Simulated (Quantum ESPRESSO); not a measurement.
# Magnetic state of Pr3InO from several starts, part 2 of 2

Aim: find out which collinear order of Pr3InO costs least.

Quantum ESPRESSO 7.5; PBE with U = 4.8 eV on Pr f (atomic projectors); plane waves with SSSP 1.3 efficiency PBE potentials, no spin-orbit coupling.

So far, absolute magnetization (μB): step 2 (run 1 (ferro +++)) 7.23.

## (3) Run 2 (ferri ++−)

Contents of pw.in:

```
&CONTROL
  calculation = 'scf'
  prefix = 'pwscf'
  outdir = './tmp'
  pseudo_dir = './pseudo'
  disk_io = 'nowf'
  tprnfor = .true.
  tstress = .true.
/
&SYSTEM
  ibrav = 0
  nat = 5
  ntyp = 4
  ecutwfc = 55
  ecutrho = 440
  nbnd = 40
  occupations = 'smearing'
  smearing = 'fd'
  degauss = 0.00734986
  nspin = 2
  starting_magnetization(1) = 0.1538
  starting_magnetization(2) = -0.1538
  starting_magnetization(3) = 0
  starting_magnetization(4) = 0
/
&ELECTRONS
  conv_thr = 1d-08
  electron_maxstep = 150
  mixing_beta = 0.3
/
ATOMIC_SPECIES
Pr1   140.9077 Pr.paw.z_13.atompaw.wentzcovitch.v1.2.upf
Pr2   140.9077 Pr.paw.z_13.atompaw.wentzcovitch.v1.2.upf
In    114.8180 In.pbe-dn-rrkjus_psl.0.2.2.UPF
O      15.9990 O.pbe-n-kjpaw_psl.0.1.UPF
CELL_PARAMETERS angstrom
   4.9822000000    0.0000000000    0.0000000000
   0.0000000000    4.9822000000    0.0000000000
   0.0000000000    0.0000000000    4.9822000000
ATOMIC_POSITIONS crystal
Pr1     0.0000000000    0.5000000000    0.5000000000
Pr1     0.5000000000    0.0000000000    0.5000000000
Pr2     0.5000000000    0.5000000000    0.0000000000
In      0.0000000000    0.0000000000    0.0000000000
O       0.5000000000    0.5000000000    0.5000000000
K_POINTS automatic
6 6 6 0 0 0
HUBBARD {atomic}
U Pr1-4f 4.8000
U Pr2-4f 4.8000
```

On the command line:

```
$ OMP_NUM_THREADS=1 mpirun -n 4 pw.x -nk 4 -in pw.in > pw.out
```

The log of the run:

```text
[banner, memory and clock lines left out]
Program PWSCF v.7.5 starts

     file Pr.paw.z_13.atompaw.wentzcovitch.v1.2.upf: wavefunction(s)  6S 0P 5D 0D 0F renormalized
     file Pr.paw.z_13.atompaw.wentzcovitch.v1.2.upf: wavefunction(s)  6S 0P 5D 0D 0F renormalized
     file In.pbe-dn-rrkjus_psl.0.2.2.UPF: wavefunction(s)  5S renormalized
     file O.pbe-n-kjpaw_psl.0.1.UPF: wavefunction(s)  2P renormalized
     Message from routine setup:
     using ibrav=0 with symmetry is DISCOURAGED, use correct ibrav instead

     bravais-lattice index     =            0
     lattice parameter (alat)  =       9.4150  a.u.
     unit-cell volume          =     834.5648 (a.u.)^3
     number of atoms/cell      =            5
     number of atomic types    =            4
     number of electrons       =        58.00
     number of Kohn-Sham states=           40
     kinetic-energy cutoff     =      55.0000  Ry
     charge density cutoff     =     440.0000  Ry
     scf convergence threshold =      1.0E-08
     mixing beta               =       0.3000
     number of iterations used =            8  plain     mixing
     Exchange-correlation= SLA  PW   PBX  PBC
                           (   1   4   3   4   0   0   0)
     Hubbard projectors: atomic
     Hubbard parameters of DFT+U (Dudarev formulation) in eV:
     U(Pr1-4f) =  4.8000
     U(Pr2-4f) =  4.8000

     Internal variables: lda_plus_u =T, lda_plus_u_kind = 0

     Internal variables: orbital_resolved =F, hub_pot_fix =F, apply_U = F

     celldm(1)=   9.414993  celldm(2)=   0.000000  celldm(3)=   0.000000
     celldm(4)=   0.000000  celldm(5)=   0.000000  celldm(6)=   0.000000

     crystal axes: (cart. coord. in units of alat)
               a(1) = (   1.000000   0.000000   0.000000 )
               a(2) = (   0.000000   1.000000   0.000000 )
               a(3) = (   0.000000   0.000000   1.000000 )

     reciprocal axes: (cart. coord. in units 2 pi/alat)
               b(1) = (  1.000000  0.000000  0.000000 )
               b(2) = (  0.000000  1.000000  0.000000 )
               b(3) = (  0.000000  0.000000  1.000000 )

     PseudoPot. # 1 for Pr read from file:
     Pr.paw.z_13.atompaw.wentzcovitch.v1.2.upf
     Pseudo is Projector augmented-wave + core cor, Zval = 13.0

     PseudoPot. # 2 for Pr read from file:
     Pr.paw.z_13.atompaw.wentzcovitch.v1.2.upf
     Pseudo is Projector augmented-wave + core cor, Zval = 13.0

     PseudoPot. # 3 for In read from file:
     In.pbe-dn-rrkjus_psl.0.2.2.UPF
     Pseudo is Ultrasoft + core correction, Zval = 13.0

     PseudoPot. # 4 for O  read from file:
     O.pbe-n-kjpaw_psl.0.1.UPF
     Pseudo is Projector augmented-wave + core cor, Zval =  6.0

     atomic species   valence    mass     pseudopotential
     Pr1              13.00   140.90770     Pr( 1.00)
     Pr2              13.00   140.90770     Pr( 1.00)
     In               13.00   114.81800     In( 1.00)
     O                 6.00    15.99900     O ( 1.00)

     Starting magnetic structure
     atomic species   magnetization
     Pr1             0.154
     Pr2            -0.154
     In              0.000
     O               0.000

     16 Sym. Ops., with inversion, found

   Cartesian axes

     site n.     atom                  positions (alat units)
         1        Pr1    tau(   1) = (   0.0000000   0.5000000   0.5000000  )
         2        Pr1    tau(   2) = (   0.5000000   0.0000000   0.5000000  )
         3        Pr2    tau(   3) = (   0.5000000   0.5000000   0.0000000  )
         4        In     tau(   4) = (   0.0000000   0.0000000   0.0000000  )
         5        O      tau(   5) = (   0.5000000   0.5000000   0.5000000  )

     number of k points=    40  Fermi-Dirac smearing, width (Ry)=  0.0073
                       cart. coord. in units 2pi/alat
        k(    1) = (   0.0000000   0.0000000   0.0000000), wk =   0.0046296
        k(    2) = (   0.0000000   0.0000000   0.1666667), wk =   0.0092593
        k(    3) = (   0.0000000   0.0000000   0.3333333), wk =   0.0092593
        k(    4) = (   0.0000000   0.0000000  -0.5000000), wk =   0.0046296
        k(    5) = (   0.0000000   0.1666667   0.1666667), wk =   0.0370370
        [... 35 further k-points ...]

     Dense  grid:   130195 G-vectors     FFT dimensions: (  64,  64,  64)

     Smooth grid:    45961 G-vectors     FFT dimensions: (  45,  45,  45)

     Generating pointlists ...
     new r_m :   0.2063 (alat units)  1.9418 (a.u.) for type    1
     new r_m :   0.2063 (alat units)  1.9418 (a.u.) for type    2
     new r_m :   0.2917 (alat units)  2.7462 (a.u.) for type    3
     new r_m :   0.2063 (alat units)  1.9418 (a.u.) for type    4

     Initial potential from superposition of free atoms

     starting charge      57.9740, renormalised to      58.0000

     STARTING HUBBARD OCCUPATIONS:

     =================== HUBBARD OCCUPATIONS ===================
     ------------------------ ATOM    1 ------------------------
     Tr[ns(  1)] (up, down, total) =   2.00000  0.00000  2.00000
     Atomic magnetic moment for atom   1 =   2.00000
     [... lines left out ...]
     ------------------------ ATOM    2 ------------------------
     Tr[ns(  2)] (up, down, total) =   2.00000  0.00000  2.00000
     Atomic magnetic moment for atom   2 =   2.00000
     [... lines left out ...]
     ------------------------ ATOM    3 ------------------------
     Tr[ns(  3)] (up, down, total) =   0.00000  2.00000  2.00000
     Atomic magnetic moment for atom   3 =  -2.00000
     [... lines left out ...]
     Number of occupied Hubbard levels =    6.0000

     Atomic wfc used for Hubbard projectors are NOT orthogonalized

     Starting wfcs are  109 randomized atomic wfcs
     Checking if some PAW data can be deallocated...

     Self-consistent Calculation

     iteration #  1     ecut=    55.00 Ry     beta= 0.30
     Davidson diagonalization with overlap
     ethr =  1.00E-02,  avg # of iterations =  1.2

     =================== HUBBARD OCCUPATIONS ===================
     ------------------------ ATOM    1 ------------------------
     Tr[ns(  1)] (up, down, total) =   0.91605  0.06051  0.97655
     Atomic magnetic moment for atom   1 =   0.85554
     [... lines left out ...]
     ------------------------ ATOM    2 ------------------------
     Tr[ns(  2)] (up, down, total) =   0.91605  0.06051  0.97655
     Atomic magnetic moment for atom   2 =   0.85554
     [... lines left out ...]
     ------------------------ ATOM    3 ------------------------
     Tr[ns(  3)] (up, down, total) =   0.07379  2.86058  2.93437
     Atomic magnetic moment for atom   3 =  -2.78679
     [... lines left out ...]
     Number of occupied Hubbard levels =    4.8875

     total energy              =   -1709.91743416 Ry
     estimated scf accuracy    <       2.52739949 Ry

     total magnetization       =    -0.60 Bohr mag/cell
     absolute magnetization    =     5.22 Bohr mag/cell

     iteration #  2     ecut=    55.00 Ry     beta= 0.30
     Davidson diagonalization with overlap
     ethr =  4.36E-03,  avg # of iterations =  6.1

     total energy              =   -1709.81059293 Ry
     estimated scf accuracy    <      39.90734434 Ry

     total magnetization       =    13.55 Bohr mag/cell
     absolute magnetization    =    13.62 Bohr mag/cell

     [... further iterations left out ...]

     iteration # 42     ecut=    55.00 Ry     beta= 0.30
     Davidson diagonalization with overlap
     ethr =  1.56E-10,  avg # of iterations =  6.7

     total energy              =   -1711.69629113 Ry
     estimated scf accuracy    <       0.00000005 Ry

     total magnetization       =     2.06 Bohr mag/cell
     absolute magnetization    =     6.39 Bohr mag/cell

     iteration # 43     ecut=    55.00 Ry     beta= 0.30
     Davidson diagonalization with overlap
     ethr =  8.14E-11,  avg # of iterations =  5.2

     Magnetic moment per site  (integrated on atomic sphere of radius R)
     atom   1 (R=0.206)  charge=  8.9029  magn=  1.9368
     atom   2 (R=0.206)  charge=  8.9029  magn=  1.9368
     atom   3 (R=0.206)  charge=  8.9022  magn= -1.9404
     atom   4 (R=0.292)  charge= 12.3568  magn= -0.0132
     atom   5 (R=0.206)  charge=  6.4765  magn= -0.0087

     End of self-consistent calculation

     =================== HUBBARD OCCUPATIONS ===================
     ------------------------ ATOM    1 ------------------------
     Tr[ns(  1)] (up, down, total) =   2.03827  0.05375  2.09202
     Atomic magnetic moment for atom   1 =   1.98453
     [... lines left out ...]
     ------------------------ ATOM    2 ------------------------
     Tr[ns(  2)] (up, down, total) =   2.03827  0.05375  2.09202
     Atomic magnetic moment for atom   2 =   1.98453
     [... lines left out ...]
     ------------------------ ATOM    3 ------------------------
     Tr[ns(  3)] (up, down, total) =   0.05344  2.05503  2.10847
     Atomic magnetic moment for atom   3 =  -2.00159
     [... lines left out ...]
     Number of occupied Hubbard levels =    6.2925

     [... lines left out ...]
     the Fermi energy is    12.9703 ev

!    total energy              =   -1711.69629125 Ry
     estimated scf accuracy    <          7.5E-09 Ry
     smearing contrib. (-TS)   =      -0.00625369 Ry
     internal energy E=F+TS    =   -1711.69003756 Ry

     The total energy is F=E-TS. E is the sum of the following terms:
     one-electron contribution =     -85.45157835 Ry
     hartree contribution      =      91.18235202 Ry
     xc contribution           =     -91.54497626 Ry
     ewald contribution        =    -358.09985446 Ry
     Hubbard energy            =       0.06102110 Ry
     one-center paw contrib.   =   -1267.83700161 Ry

     total magnetization       =     2.06 Bohr mag/cell
     absolute magnetization    =     6.39 Bohr mag/cell

     convergence has been achieved in  43 iterations

     Forces acting on atoms (cartesian axes, Ry/au):

     atom    1 type  1   force =     0.00000000    0.00000000    0.00000000
     atom    2 type  1   force =     0.00000000    0.00000000    0.00000000
     atom    3 type  2   force =     0.00000000    0.00000000    0.00000000
     atom    4 type  3   force =     0.00000000    0.00000000    0.00000000
     atom    5 type  4   force =     0.00000000    0.00000000    0.00000000

     Total force =     0.000000     Total SCF correction =     0.000000

     Computing stress (Cartesian axis) and pressure

          total   stress  (Ry/bohr**3)                   (kbar)     P=       24.06
   0.00019680   0.00000000   0.00000000           28.95        0.00        0.00
   0.00000000   0.00019680   0.00000000            0.00       28.95        0.00
   0.00000000   0.00000000   0.00009715            0.00        0.00       14.29
```

Wall time 11 min (4 MPI ranks of Arm Neoverse V1, shared host); peak memory 2.2 GiB; 45 min of CPU time.

Spin moment in the atom's sphere by atom:

```csv
atom,spin moment in the atom's sphere (μB)
Pr1,1.94
Pr2,1.94
Pr3,-1.94
In4,-0.01
O5,-0.01
```

Read from the output:

```
smearing term TS       : 0.08509 eV
pressure               : 2.406 GPa
magnetization          : 2.061 μB
absolute magnetization : 6.392 μB
final state            : ferrimagnetic
```

## (4) Run 3 (no spin polarisation)

Contents of pw.in:

```
&CONTROL
  calculation = 'scf'
  prefix = 'pwscf'
  outdir = './tmp'
  pseudo_dir = './pseudo'
  disk_io = 'nowf'
  tprnfor = .true.
  tstress = .true.
/
&SYSTEM
  ibrav = 0
  nat = 5
  ntyp = 3
  ecutwfc = 55
  ecutrho = 440
  nbnd = 39
  occupations = 'smearing'
  smearing = 'fd'
  degauss = 0.00734986
/
&ELECTRONS
  conv_thr = 1d-08
  electron_maxstep = 150
  mixing_beta = 0.3
/
ATOMIC_SPECIES
Pr    140.9077 Pr.paw.z_13.atompaw.wentzcovitch.v1.2.upf
In    114.8180 In.pbe-dn-rrkjus_psl.0.2.2.UPF
O      15.9990 O.pbe-n-kjpaw_psl.0.1.UPF
CELL_PARAMETERS angstrom
   4.9822000000    0.0000000000    0.0000000000
   0.0000000000    4.9822000000    0.0000000000
   0.0000000000    0.0000000000    4.9822000000
ATOMIC_POSITIONS crystal
Pr      0.0000000000    0.5000000000    0.5000000000
Pr      0.5000000000    0.0000000000    0.5000000000
Pr      0.5000000000    0.5000000000    0.0000000000
In      0.0000000000    0.0000000000    0.0000000000
O       0.5000000000    0.5000000000    0.5000000000
K_POINTS automatic
6 6 6 0 0 0
HUBBARD {atomic}
U Pr-4f 4.8000
```

The log of the run:

```text
     [... lines left out ...]
Program PWSCF v.7.5 starts
     [... lines left out ...]
     number of atoms/cell      =            5
     [... lines left out ...]
     number of electrons       =        58.00
     number of Kohn-Sham states=           39
     kinetic-energy cutoff     =      55.0000  Ry
     charge density cutoff     =     440.0000  Ry
     scf convergence threshold =      1.0E-08
     [... lines left out ...]
     48 Sym. Ops., with inversion, found
     [... lines left out ...]
     number of k points=    20  Fermi-Dirac smearing, width (Ry)=  0.0073
     [... lines left out ...]
     iteration # 64     ecut=    55.00 Ry     beta= 0.30
     [... lines left out ...]
     Tr[ns(  1)] =   2.08630
     [... lines left out ...]
     Tr[ns(  2)] =   2.08630
     [... lines left out ...]
     Tr[ns(  3)] =   2.08630
     [... lines left out ...]
     the Fermi energy is    12.7735 ev
!    total energy              =   -1710.86141530 Ry
     estimated scf accuracy    <          2.5E-09 Ry
     smearing contrib. (-TS)   =      -0.08261806 Ry
     [... lines left out ...]
     convergence has been achieved in  64 iterations
     [... lines left out ...]
     Total force =     0.000000     Total SCF correction =     0.000000
     [... lines left out ...]
          total   stress  (Ry/bohr**3)                   (kbar)     P=      -25.17
     [... lines left out ...]
```

Elapsed: 5.9 min, on 4 MPI ranks; peak memory 1.8 GiB.

This step gave:

- smearing term TS: 1.124 eV
- pressure: -2.517 GPa
- final state: non-magnetic (no spin polarisation)

## (5) Ranking

An order is kept where moments of 0.15 μB or more survive with the typed signs; meshes match where a doubled cell samples the same k points as the first cell.

Ferrimagnetic means that a moment over 0.15 μB on a transition or rare-earth metal, induced ones included, opposes the net moment. Orders:

```csv
start,final state,typed order kept,energy over the lowest (meV a seeded atom),largest site moment (μB),net moment (μB a cell of the first run),mesh matched,CPU time (s)
ferro +++,ferromagnetic,yes,1429,2.031,7.02,yes,3616
ferri ++-,ferrimagnetic,yes,0,1.94,2.061,yes,2675
no spin polarisation,non-magnetic,-,3786,0,0,yes,1412
```

## (6) Fillings of the first corrected shells

```csv
start,type,spin,occupation numbers
ferro +++,Pr,up,0.012 0.012 0.271 0.283 0.290 0.290 0.991
ferro +++,Pr,down,0.002 0.003 0.003 0.006 0.008 0.008 0.015
ferro +++,Pr,up,0.012 0.012 0.271 0.283 0.290 0.290 0.991
ferro +++,Pr,down,0.002 0.003 0.003 0.006 0.008 0.008 0.015
ferri ++-,Pr1,up,0.004 0.008 0.008 0.014 0.015 0.992 0.997
ferri ++-,Pr1,down,0.003 0.005 0.005 0.007 0.009 0.010 0.015
ferri ++-,Pr1,up,0.004 0.008 0.008 0.014 0.015 0.992 0.997
ferri ++-,Pr1,down,0.003 0.005 0.005 0.007 0.009 0.010 0.015
```

## (7) Outcome

| Quantity | Value |
| --- | --- |
| moments, largest by run | 2.03, 1.94, 0 μB |
| spread of the energies of the runs with moments | 1429 meV a seeded atom |

Under a U these runs seem to end in unlike orbital states: the fillings of their corrected shells differ, or their energies lie too far apart for exchange alone. The differences are then no exchange energies, and the ranking says little of the magnetic order. Seeding all runs from one set of occupation matrices is the usual remedy. Open 4f shells have many stationary orbital fillings, so the state need not be the lowest, and spin-only moments miss the orbital part. Energies are free energies at an electronic temperature of 1160 K, which lowers moments and differences where the moments are itinerant.

[Logs and program files are shortened in this print: banners, set-up blocks, solver, clock and traceback lines can be left out without a mark of their own.]

[Logs are printed without paths, hosts, clocks, repeated set-up lines and the standing remarks that a program may print on its own settings, such as how far it seeks lower states.]

[Hosts, paths, dates, database ids (printed as entryN), source tags and the programs' standing remarks are cut or masked in the printed files.]

[Where a cell is said to come from a database of computed structures, the database is the Materials Project.]
